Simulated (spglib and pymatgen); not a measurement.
EuGa₃Ni₂: a form to analyse

```yaml
crystal:
  lattice:
    - [5.00434, -3.87903, 0.00000]
    - [5.00434, 3.87903, 0.00000]
    - [0.00000, 0.00000, 5.09058]
  atoms:
    - { symbol: Eu, position: [0.34499, 0.65501, 0.25000] }
    - { symbol: Eu, position: [0.65501, 0.34499, 0.75000] }
    - { symbol: Ga, position: [0.93922, 0.06078, 0.25000] }
    - { symbol: Ga, position: [0.06078, 0.93922, 0.75000] }
    - { symbol: Ga, position: [0.52803, 0.08497, 0.25000] }
    - { symbol: Ga, position: [0.47197, 0.91503, 0.75000] }
    - { symbol: Ga, position: [0.08497, 0.52803, 0.75000] }
    - { symbol: Ga, position: [0.91503, 0.47197, 0.25000] }
    - { symbol: Ni, position: [0.20369, 0.20369, 0.50000] }
    - { symbol: Ni, position: [0.79631, 0.79631, 0.50000] }
    - { symbol: Ni, position: [0.79631, 0.79631, 0.00000] }
    - { symbol: Ni, position: [0.20369, 0.20369, 0.00000] }
```

Problem. Convert this structure to an XYZ file.

Solution. 
```xyz
12
Lattice="5.0043 -3.8790 0.0000 5.0043 3.8790 0.0000 0.0000 0.0000 5.0906" Properties=species:S:1:pos:R:3 pbc="T T T"
Eu     5.0043     1.2026     1.2726
Eu     5.0043    -1.2026     3.8179
Ga     5.0043    -3.4075     1.2726
Ga     5.0043     3.4075     3.8179
Ga     3.0677    -1.7186     1.2726
Ga     6.9410     1.7186     3.8179
Ga     3.0677     1.7186     3.8179
Ga     6.9410    -1.7186     1.2726
Ni     2.0387     0.0000     2.5453
Ni     7.9700     0.0000     2.5453
Ni     7.9700     0.0000     0.0000
Ni     2.0387     0.0000     0.0000
```

Coordinates from mp-1102481 of the Materials Project (computed, not measured). Worked out with spglib and pymatgen to 0.01 Å.
